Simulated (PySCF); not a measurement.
H2INPb, SMILES [Pb]([NH2])[I] (connectivity only; charge and spin as stated), neutral, multiplicity 1. Atoms are numbered in the order given.

```xyz
5

Pb     0.2485     1.0298     0.0000
I     -0.0447    -1.8334     0.0000
N     -1.8736     1.3949     0.0000
H     -2.5711     0.6428     0.0000
H     -2.3205     2.3179     0.0000
```

Coordinates come from a PBE-D3(BJ)/def2-SVP optimisation. The def2 effective core potentials stand for the cores of I, Pb; spin–orbit coupling is left out. One conformer was computed; it need not be the lowest.

These are ωB97X/def2-TZVPD (PySCF) values and carry that method's errors.

Mulliken values depend strongly on the basis, most of all with diffuse functions as here. ESP charges are fitted to the potential on shells at 1.4 to 2.0 van der Waals radii. Atomic charges (e):

```json
[
 {"atom": "Pb1", "ESP fit": "___", "Mulliken": "0.62"},
 {"atom": "I2", "ESP fit": "___", "Mulliken": "-0.40"},
 {"atom": "N3", "ESP fit": "___", "Mulliken": "-0.54"},
 {"atom": "H4", "ESP fit": "___", "Mulliken": "0.17"},
 {"atom": "H5", "ESP fit": "___", "Mulliken": "0.15"}
]
```

### Question
Complete the blanks. (The exact figures need the calculation; the answer reports its results.)

### Answer

- Pb1, ESP fit: 0.53
- I2, ESP fit: -0.32
- N3, ESP fit: -0.82
- H4, ESP fit: 0.29
- H5, ESP fit: 0.32
